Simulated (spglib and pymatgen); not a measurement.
Eu5(ZrS4)3: a form to analyse

A powder of Eu₅(ZrS₄)₃ is hexagonal.

Simulated powder pattern, Cu Kα, λ = 1.54184 Å (kinematic, ideal powder, no thermal factors, no anomalous dispersion; the 18 strongest lines at most, above 1 %, up to 2θ = 90°):

```json
[
 {"2θ (°)": "17.46", "I/Imax (%)": "31"},
 {"2θ (°)": "22.70", "I/Imax (%)": "18"},
 {"2θ (°)": "23.16", "I/Imax (%)": "22"},
 {"2θ (°)": "26.32", "I/Imax (%)": "100"},
 {"2θ (°)": "27.38", "I/Imax (%)": "90"},
 {"2θ (°)": "31.75", "I/Imax (%)": "13"},
 {"2θ (°)": "32.66", "I/Imax (%)": "75"},
 {"2θ (°)": "35.03", "I/Imax (%)": "28"},
 {"2θ (°)": "38.34", "I/Imax (%)": "63"},
 {"2θ (°)": "38.63", "I/Imax (%)": "27"},
 {"2θ (°)": "45.27", "I/Imax (%)": "31"},
 {"2θ (°)": "46.37", "I/Imax (%)": "24"},
 {"2θ (°)": "46.44", "I/Imax (%)": "24"},
 {"2θ (°)": "47.10", "I/Imax (%)": "48"},
 {"2θ (°)": "49.98", "I/Imax (%)": "17"},
 {"2θ (°)": "54.10", "I/Imax (%)": "29"},
 {"2θ (°)": "61.88", "I/Imax (%)": "13"},
 {"2θ (°)": "67.72", "I/Imax (%)": "15"}
]
```

### Question
Index the lines and give the lattice centring and cell parameters.

### Answer
Centring P, a = 11.7319 Å, b = 11.7319 Å, c = 3.9165 Å, α = 90.00°, β = 90.00°, γ = 120.00°. Lines: 17.46° (2 0 -2 0), 22.70° (0001), 23.16° (2 1 -3 0), 26.32° (3 0 -3 0), 27.38° (1 1 -2 1), 31.75° (3 1 -4 0), 32.66° (2 1 -3 1), 35.03° (3 0 -3 1), 38.34° (2 2 -4 1), 38.63° (3 2 -5 0), 45.27° (3 2 -5 1), 46.37° (0002), 46.44° (3 3 -6 0), 47.10° (4 1 -5 1), 49.98° (5 1 -6 0), 54.10° (3 0 -3 2), 61.88° (3 2 -5 2), 67.72° (3 3 -6 2). The structure behind the pattern has space group P-62m (No. 189); the lines alone need not fix it.

The structure is the DFT-relaxed one (GGA, GGA+U or r2SCAN) of Materials Project entry mp-1189832. Worked out with spglib and pymatgen to 0.01 Å.
